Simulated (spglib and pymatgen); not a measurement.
Simulated powder pattern, Fe Kα, λ = 1.93735 Å (kinematic, ideal powder, no thermal factors, no anomalous dispersion; the 14 strongest lines at most, above 1 %, up to 2θ = 90°):

```tsv
2θ (°)	I/Imax (%)
26.15	52
26.35	26
39.20	9.3
46.39	17
53.81	30
54.24	14
55.13	47
55.45	100
59.37	49
62.11	60
62.50	30
65.98	8.4
84.26	16
84.61	7.6
```

### Question
Pick the candidate that matches the pattern.
(A) CaMg2, R-3m, hexagonal axes (No. 166), a = b = 6.1324 Å, c = 15.7056 Å, α = β = 90.00°, γ = 120.00°
(B) CaMg, C2/m (No. 12), a = 12.3718 Å, b = 3.7517 Å, c = 5.8190 Å, α = γ = 90.00°, β = 111.01°
(C) CaNi5, Imma (No. 74), a = 7.8242 Å, b = 8.4999 Å, c = 4.9555 Å, α = β = γ = 90.00°
(D) Ca3Mg, Pm-3m (No. 221), a = b = c = 5.2888 Å, α = β = γ = 90.00°

### Answer
C, CaNi5, Imma (No. 74), a = 7.8242 Å, b = 8.4999 Å, c = 4.9555 Å, α = β = γ = 90.00°

Other candidates: Ca3Mg, DFT-relaxed, Materials Project mp-1094857; CaMg2, DFT-relaxed, Materials Project mp-1039529; CaMg, DFT-relaxed, Materials Project mp-1039350.

Coordinates from mp-1101884 of the Materials Project (computed, not measured). Analysis: spglib and pymatgen, 0.01 Å.
